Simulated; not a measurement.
One start relaxed at several levels (unnamed code in def2-TZVP; PBE unrestricted, r2SCAN unrestricted, B3LYP (VWN5) unrestricted, PBE0 unrestricted): [Ga(Me)2(NH3)]+, multiplicity 1.

```xyz
13

Ga    -0.0240     0.4891     0.1246
C      1.5210     1.1603    -1.0727
H      2.4254     0.5125    -0.8486
H      1.7887     2.1754    -0.7827
H      1.2922     1.0781    -2.0679
C     -1.4803     0.6221     1.4689
H     -2.1702    -0.2732     1.3836
H     -2.0716     1.5209     1.2874
H     -1.1011     0.6593     2.4849
N     -0.0288    -1.7070    -0.4100
H     -0.6655    -1.8395    -1.2013
H     -0.3543    -2.3245     0.3502
H      0.8684    -2.0737    -0.7164
```
Charge +1, spin multiplicity 1.

Bonds are judged by distance (1.2 times the sum of covalent radii, 1.32 for bridging hydrogen, 1.5 where pieces are held stiffly; atoms across a flat four-ring of two O, N, S or halogen bridges, and doubly bridged s-block atoms, are not joined).

| level | first stationary point | lowering from it (kcal/mol) | final structure | point group | C–Ga bonds (Å) | Ga–N bonds (Å) | C–H bonds (Å) | lowest mode (cm⁻¹) | rough cost (core-s, shared machine) |
|---|---|---|---|---|---|---|---|---|---|
| PBE | minimum | 0.0 | same bonds, planar with angles of 105°, 105° and 150° | C1 | 1.943 | 2.148 | 1.097 to 1.100 | 21 | 600 |
| r2SCAN | minimum | 0.0 | same bonds, planar with angles of 105°, 105° and 150° | C1 | 1.927 | 2.109 | 1.090 to 1.093 | 27 | 900 |
| B3LYP (VWN5) | very flat minimum (lowest mode 18 cm⁻¹; its symmetry is not resolved) | 0.0 | same bonds, planar with angles of 105°, 105° and 150° | C1 | 1.946 | 2.145 | 1.089 to 1.092 | 18 | 1000 |
| PBE0 | minimum | 0.0 | ___ | C1 | ___ | ___ | 1.090 to 1.093 | 22 | 1000 |

Question: Estimate the withheld PBE0 entries.

Answer: 
- PBE0, final structure: same bonds, planar with angles of 105°, 105° and 149°
- PBE0, C–Ga bonds (Å): 1.930 to 1.931
- PBE0, Ga–N bonds (Å): 2.113

No other multiplicity that converged ends lower. At the end point <S²> = 0.00.
